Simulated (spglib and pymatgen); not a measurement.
# LaPb3: a form to analyse

LaPb3 is modelled in the cubic space group Pm-3m (No. 221), the Cu3Au type structure, Pearson symbol cP4. Conventional cell: a = b = c = 4.9483 Å, α = β = γ = 90.00°. La on 1a is coordinated by 12 Pb at 3.499 Å and 6 La at 4.948 Å. Pb on 3c has 8 Pb at 3.499 Å and 4 La at 3.499 Å (cuboctahedral). (Neighbours: up to the widest gap in distance over summed covalent radii, below 1.35, at either atom.)

Task: Which lines does a powder of this crystal give with Cu Kα radiation (λ = 1.54184 Å)?

Result: Simulated powder pattern, Cu Kα, λ = 1.54184 Å (kinematic, ideal powder, no thermal factors, no anomalous dispersion; the 30 strongest lines at most, above 1 %, up to 2θ = 90°):

```json
[
 {"2θ (°)": "17.93", "d (Å)": "4.948", "I/Imax (%)": "2.3", "hkl": "(100)"},
 {"2θ (°)": "25.46", "d (Å)": "3.499", "I/Imax (%)": "2.2", "hkl": "(110)"},
 {"2θ (°)": "31.31", "d (Å)": "2.857", "I/Imax (%)": "100", "hkl": "(111)"},
 {"2θ (°)": "36.31", "d (Å)": "2.474", "I/Imax (%)": "51", "hkl": "(200)"},
 {"2θ (°)": "40.77", "d (Å)": "2.213", "I/Imax (%)": "1.4", "hkl": "(210)"},
 {"2θ (°)": "44.87", "d (Å)": "2.020", "I/Imax (%)": "1.1", "hkl": "(211)"},
 {"2θ (°)": "52.29", "d (Å)": "1.749", "I/Imax (%)": "37", "hkl": "(220)"},
 {"2θ (°)": "62.22", "d (Å)": "1.492", "I/Imax (%)": "44", "hkl": "(311)"},
 {"2θ (°)": "65.32", "d (Å)": "1.428", "I/Imax (%)": "13", "hkl": "(222)"},
 {"2θ (°)": "77.10", "d (Å)": "1.237", "I/Imax (%)": "6.0", "hkl": "(400)"},
 {"2θ (°)": "85.55", "d (Å)": "1.135", "I/Imax (%)": "19", "hkl": "(331)"},
 {"2θ (°)": "88.33", "d (Å)": "1.106", "I/Imax (%)": "18", "hkl": "(420)"}
]
```

Coordinates from mp-21432 of the Materials Project (computed, not measured). Worked out with spglib and pymatgen to 0.01 Å.
